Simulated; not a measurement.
Habitual settings against a tight run: SiS4 (P1, 10 atoms in the cell)

Self-consistent single point.

```xyz
10
Lattice="6.8823 0.0000 0.0000 0.0000 4.7110 0.0000 -0.4377 0.0000 7.6448" Properties=species:S:1:pos:R:3 pbc="T T T"
Si     4.0531     1.2223     2.7122
Si     2.3902     3.5062     4.9622
S      5.0288     2.4490     1.2683
S      1.3793     2.2313     6.4156
S      1.3564     0.1242     6.3308
S      5.1017     4.6048     1.3188
S      4.8015     1.2069     4.6636
S      1.5984     3.5517     2.9738
S      2.0437     1.1873     2.5795
S      4.4697     3.4713     4.9991
```

Method: PBEsol, PAW files made with PBE (plane waves).

Base settings: basis.ecutwfc = 420 eV; kpoints.mp_grid.grid = 4 6 4; hamiltonian.xc = pbesol; hamiltonian.pseudopotentials = {kind: paw} (the program's default PAW files); scf.occupations.method = cold; scf.occupations.width = 0.05 eV.

Tight run (finer mesh or higher cutoff; not a proven limit): basis.ecutwfc: 420 eV → 590 eV; kpoints.mp_grid.grid: 4 6 4 → 6 9 6; scf.convergence.dr2_threshold: default (1e-07 eV) → 1e-09 eV. It gave Fermi level (on the code's own zero) 3.74 eV; pressure 1.06 GPa; largest force (vector length) 2.616 eV/Å.

Quick runs, as changes from the base:
- A: the base itself
- B: kpoints.mp_grid.grid: 4 6 4 → 4 4 4; hamiltonian.xc: pbesol → lda; scf.occupations.method: cold → gaussian; scf.occupations.width: 0.05 eV → 0.272 eV [LDA (PW92)]
- C: basis.ecutwfc: 420 eV → 335 eV; kpoints.mp_grid.grid: 4 6 4 → 2 2 2; scf.convergence.dr2_threshold: default (1e-07 eV) → 0.0001 eV
- D: basis.ecutwfc: 420 eV → 210 eV; kpoints.mp_grid.grid: 4 6 4 → 4 4 4; hamiltonian.xc: pbesol → lda [LDA (PW92)]
- E: basis.ecutwfc: 420 eV → 250 eV; kpoints.mp_grid.grid: 4 6 4 → 6 6 6

Energies are extrapolated to zero smearing width, which holds to low order in the width alone.

Dashes: energy of B, D, another energy zero.

† marks runs with another functional, U, potentials or spin treatment: their distance from the tight run is not a convergence error alone.

The count of work is k-points × plane waves × bands × iterations; it is no time. 

Pressures in the table are the program's without its Pulay estimate, at a fixed set of plane waves; the tight run's value above holds the estimate.

The starting cell comes from a database of computed structures (which also holds hypothetical and non-ambient phases and stackings), without a prior relaxation at this level. Its atoms were displaced at random from the sites of space group no. 11. In the base run, forces exceed 1 eV/Å. The run gives no clean gap (levels at the Fermi energy touch, overlap or are partly filled at this smearing), which alone does not show that the compound is a metal.

```csv
run,energy less tight (meV/atom),pressure less tight (GPa),largest miss in a force vector (eV/Å),count of work / tight
A,4.5,0.12,0.313,0.19
B†,–,-0.82,0.386,0.088
C,250.7,2.18,1.411,0.018
D†,–,-9.35,0.565,0.050
E,110.3,-3.25,0.317,0.16
```

Among the runs at the tight run's level, the energy misses run from 4.5 to 250.7 meV/atom.

Left out of this page: 1 run of the series outside the window shown, repeating another row's setting, or not comparable.

Keys are those of the program.
